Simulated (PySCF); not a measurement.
Gas-phase reaction: 3 C3H6 (propylene) + C6H6 → 3 C5H8 (cyclic)

Computed with PySCF (xtb for GFN2) and rigid-rotor harmonic-oscillator thermochemistry at 1 bar. 'Table' is the NASA 1993 thermochemical table (part measured, part estimated). † marks an energy on the PBE0/def2-TZVP geometry and frequencies; other levels use their own. MP2 and CCSD(T) freeze the core. 6-31G* has spherical d functions here. All species are closed-shell singlets. MP2 isn't extrapolated to the basis-set limit. CCSD(T) isn't extrapolated to the basis-set limit. The table's entry may be an old estimate for C5H8 (cyclic) (not checked at source).

```json
[
 {"level": "table", "ΔH°(298 K), kJ": "-40.3"},
 {"level": "BLYP/def2-TZVP†", "ΔH°(298 K), kJ": "72.1"},
 {"level": "CCSD(T)/def2-SVP†", "ΔH°(298 K), kJ": "(withheld)"},
 {"level": "GFN2-xTB", "ΔH°(298 K), kJ": "(withheld)"},
 {"level": "HF/6-31G*", "ΔH°(298 K), kJ": "-15.5"},
 {"level": "HF/def2-TZVP†", "ΔH°(298 K), kJ": "18.8"},
 {"level": "MP2/def2-TZVPP†", "ΔH°(298 K), kJ": "-44.5"},
 {"level": "PBE/def2-SVP", "ΔH°(298 K), kJ": "-46.7"},
 {"level": "PBE0/def2-SVP†", "ΔH°(298 K), kJ": "(withheld)"},
 {"level": "r2SCAN/def2-TZVP†", "ΔH°(298 K), kJ": "-20.1"},
 {"level": "ωB97M-V/def2-TZVP†", "ΔH°(298 K), kJ": "(withheld)"}
]
```

Problem. Fill in the missing entries.

Solution. 
- CCSD(T)/def2-SVP†, ΔH°(298 K), kJ: -50.9
- GFN2-xTB, ΔH°(298 K), kJ: -175.5
- PBE0/def2-SVP†, ΔH°(298 K), kJ: -74.8
- ωB97M-V/def2-TZVP†, ΔH°(298 K), kJ: -44.0
